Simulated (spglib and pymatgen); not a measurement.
## La₃Ni structure problem

```cif
data_La12Ni4
_chemical_formula_sum 'La12 Ni4'
_space_group_name_H-M_alt 'Pnma'
_space_group_IT_number 62
_space_group_name_Hall '-P 2ac 2n'
_cell_length_a 7.11127
_cell_length_b 10.25333
_cell_length_c 6.68228
_cell_angle_alpha 90.000
_cell_angle_beta 90.000
_cell_angle_gamma 90.000
loop_
_atom_site_label
_atom_site_type_symbol
_atom_site_symmetry_multiplicity
_atom_site_Wyckoff_symbol
_atom_site_fract_x
_atom_site_fract_y
_atom_site_fract_z
_atom_site_occupancy
La1 La 8 d 0.16282 0.06973 0.82455 1
La2 La 4 c 0.04227 0.25000 0.35529 1
Ni1 Ni 4 c 0.12109 0.75000 0.06685 1
```

Question: List the strongest reflections for Cu Kα radiation (λ = 1.54184 Å).

Answer: Simulated powder pattern, Cu Kα, λ = 1.54184 Å (kinematic, ideal powder, no thermal factors, no anomalous dispersion; the 30 strongest lines at most, above 1 %, up to 2θ = 90°):

| 2θ (°) | d (Å) | I/Imax (%) | hkl |
|---|---|---|---|
| 25.22 | 3.531 | 18 | (121) |
| 26.53 | 3.359 | 14 | (210) |
| 26.68 | 3.341 | 14 | (002) |
| 28.43 | 3.139 | 20 | (201) |
| 29.35 | 3.043 | 100 | (031) |
| 29.54 | 3.024 | 35 | (102) |
| 29.77 | 3.001 | 37 | (211) |
| 30.60 | 2.922 | 36 | (220) |
| 30.83 | 2.900 | 80 | (112) |
| 31.97 | 2.799 | 11 | (022) |
| 31.99 | 2.798 | 44 | (131) |
| 33.47 | 2.677 | 69 | (221) |
| 34.43 | 2.605 | 19 | (122) |
| 36.46 | 2.464 | 30 | (230) |
| 37.98 | 2.369 | 15 | (212) |
| 40.37 | 2.234 | 21 | (301) |
| 46.24 | 1.964 | 29 | (123) |
| 50.57 | 1.805 | 25 | (133) |
| 53.32 | 1.718 | 16 | (401) |
| 53.37 | 1.717 | 12 | (251) |
| 53.63 | 1.709 | 18 | (060) |
| 54.03 | 1.697 | 23 | (152) |
| 54.53 | 1.683 | 26 | (332) |
| 56.59 | 1.626 | 12 | (104) |
| 56.71 | 1.623 | 18 | (303) |
| 58.52 | 1.577 | 15 | (430) |
| 74.88 | 1.268 | 16 | (334) |
| 74.89 | 1.268 | 11 | (522) |
| 76.54 | 1.245 | 8.9 | (035) |
| 81.84 | 1.177 | 10 | (363) |

Structure: Materials Project mp-1189497, relaxed with DFT. By spglib and pymatgen, symprec 0.01 Å.
